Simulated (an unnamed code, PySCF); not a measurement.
C4H11O2Si, SMILES [CH2][Si](C)(OC)OC, multiplicity 2. Atoms are numbered in the order given.

```xyz
18

C     -0.6215    -0.6953    -1.7016
Si    -0.1829    -0.3637     0.0709
C     -0.1175    -1.9322     1.0746
O      1.2546     0.4882     0.1101
C      2.4704     0.0921    -0.4702
O     -1.2966     0.6232     0.8103
C     -1.5719     1.9519     0.4303
H     -1.2041    -1.5672    -2.0222
H     -0.3663    -0.0049    -2.5148
H      0.1148    -1.7028     2.1264
H      0.6529    -2.6207     0.6913
H     -1.0862    -2.4565     1.0445
H      2.9082    -0.7848     0.0439
H      3.1919     0.9214    -0.3931
H      2.3610    -0.1660    -1.5411
H     -2.0223     2.0062    -0.5788
H     -2.2892     2.3829     1.1466
H     -0.6587     2.5728     0.4335
```
Charge 0, spin multiplicity 2.

Geometry optimised at B3LYP-D3(BJ)/def2-SVP. The isomer is the one that the SMILES or the coordinates give; other isomers of the formula were not compared. Other conformers were not sampled.

Two levels are set side by side: PBE-D3(BJ)/def2-SVP (unnamed code) and B3LYP-D3(BJ)/def2-SVP (unnamed code). Each level has its own optimised geometry; the coordinates shown are those of the second. Frequencies come from the Hessian of PySCF at each geometry. Differences are taken from unrounded values.

| quantity | B3LYP-D3(BJ) |
|---|---|
| mean bond length (Å) | 1.294 |
| bond C1–Si2 (Å) | 1.856 |
| bond Si2–C3 (Å) | 1.863 |
| bond Si2–O4 (Å) | 1.671 |
| bond Si2–O6 (Å) | 1.662 |
| bond O4–C5 (Å) | 1.404 |
| bond O6–C7 (Å) | 1.409 |
| bond C1–H8 (Å) | 1.097 |
| bond C1–H9 (Å) | 1.097 |
| bond C3–H10 (Å) | 1.101 |
| bond C3–H11 (Å) | 1.102 |
| bond C3–H12 (Å) | 1.102 |
| bond C5–H13 (Å) | 1.107 |
| bond C5–H14 (Å) | 1.102 |
| bond C5–H15 (Å) | 1.107 |
| bond C7–H16 (Å) | 1.106 |
| bond C7–H17 (Å) | 1.101 |
| highest harmonic wavenumber (cm⁻¹) | 3212 |
| mean harmonic wavenumber (cm⁻¹) | 1322 |
| zero-point energy (kcal/mol) | 90.73 |

**Question.** What does PBE-D3(BJ) give, and how far is it from B3LYP-D3(BJ)? (Estimate from the structure and the level; the computed values follow.)

**Answer.** 
```json
[
 {"quantity": "mean bond length (Å)", "PBE-D3(BJ)": "1.302", "PBE-D3(BJ) minus B3LYP-D3(BJ)": "0.008"},
 {"quantity": "bond C1–Si2 (Å)", "PBE-D3(BJ)": "1.859", "PBE-D3(BJ) minus B3LYP-D3(BJ)": "0.003"},
 {"quantity": "bond Si2–C3 (Å)", "PBE-D3(BJ)": "1.869", "PBE-D3(BJ) minus B3LYP-D3(BJ)": "0.006"},
 {"quantity": "bond Si2–O4 (Å)", "PBE-D3(BJ)": "1.686", "PBE-D3(BJ) minus B3LYP-D3(BJ)": "0.015"},
 {"quantity": "bond Si2–O6 (Å)", "PBE-D3(BJ)": "1.677", "PBE-D3(BJ) minus B3LYP-D3(BJ)": "0.016"},
 {"quantity": "bond O4–C5 (Å)", "PBE-D3(BJ)": "1.409", "PBE-D3(BJ) minus B3LYP-D3(BJ)": "0.005"},
 {"quantity": "bond O6–C7 (Å)", "PBE-D3(BJ)": "1.415", "PBE-D3(BJ) minus B3LYP-D3(BJ)": "0.006"},
 {"quantity": "bond C1–H8 (Å)", "PBE-D3(BJ)": "1.104", "PBE-D3(BJ) minus B3LYP-D3(BJ)": "0.008"},
 {"quantity": "bond C1–H9 (Å)", "PBE-D3(BJ)": "1.105", "PBE-D3(BJ) minus B3LYP-D3(BJ)": "0.008"},
 {"quantity": "bond C3–H10 (Å)", "PBE-D3(BJ)": "1.108", "PBE-D3(BJ) minus B3LYP-D3(BJ)": "0.007"},
 {"quantity": "bond C3–H11 (Å)", "PBE-D3(BJ)": "1.109", "PBE-D3(BJ) minus B3LYP-D3(BJ)": "0.007"},
 {"quantity": "bond C3–H12 (Å)", "PBE-D3(BJ)": "1.109", "PBE-D3(BJ) minus B3LYP-D3(BJ)": "0.007"},
 {"quantity": "bond C5–H13 (Å)", "PBE-D3(BJ)": "1.116", "PBE-D3(BJ) minus B3LYP-D3(BJ)": "0.009"},
 {"quantity": "bond C5–H14 (Å)", "PBE-D3(BJ)": "1.110", "PBE-D3(BJ) minus B3LYP-D3(BJ)": "0.008"},
 {"quantity": "bond C5–H15 (Å)", "PBE-D3(BJ)": "1.116", "PBE-D3(BJ) minus B3LYP-D3(BJ)": "0.009"},
 {"quantity": "bond C7–H16 (Å)", "PBE-D3(BJ)": "1.115", "PBE-D3(BJ) minus B3LYP-D3(BJ)": "0.008"},
 {"quantity": "bond C7–H17 (Å)", "PBE-D3(BJ)": "1.110", "PBE-D3(BJ) minus B3LYP-D3(BJ)": "0.008"},
 {"quantity": "highest harmonic wavenumber (cm⁻¹)", "PBE-D3(BJ)": "3157", "PBE-D3(BJ) minus B3LYP-D3(BJ)": "-55"},
 {"quantity": "mean harmonic wavenumber (cm⁻¹)", "PBE-D3(BJ)": "1287", "PBE-D3(BJ) minus B3LYP-D3(BJ)": "-36"},
 {"quantity": "zero-point energy (kcal/mol)", "PBE-D3(BJ)": "88.28", "PBE-D3(BJ) minus B3LYP-D3(BJ)": "-2.45"}
]
```

Exact exchange shortens and stiffens bonds; PBE has none. Differences between two approximate levels are no errors against the true value.
